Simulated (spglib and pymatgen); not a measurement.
**TmAu$_{2}$ in I4/mmm**

Space group I4/mmm (No. 139); a = b = 3.6693 Å, c = 8.9397 Å, α = β = γ = 90.00°

| atom | site | symmetry | x | y | z |
|---|---|---|---|---|---|
| Tm | 2a | 4/mmm | 0.0000 | 0.0000 | 0.0000 |
| Au | 4e | 4mm | 0.0000 | 0.0000 | 0.3354 |

### Question
Expand the sites to the full conventional cell.

### Answer
6 atoms, in fractional coordinates:

```
atom       x       y       z
----  ------  ------  ------
Tm    0.0000  0.0000  0.0000
Tm    0.5000  0.5000  0.5000
Au    0.0000  0.0000  0.3354
Au    0.0000  0.0000  0.6646
Au    0.5000  0.5000  0.1646
Au    0.5000  0.5000  0.8354
```

Structure: Materials Project mp-560, relaxed with DFT. (spglib and pymatgen; tolerance 0.01 Å.)
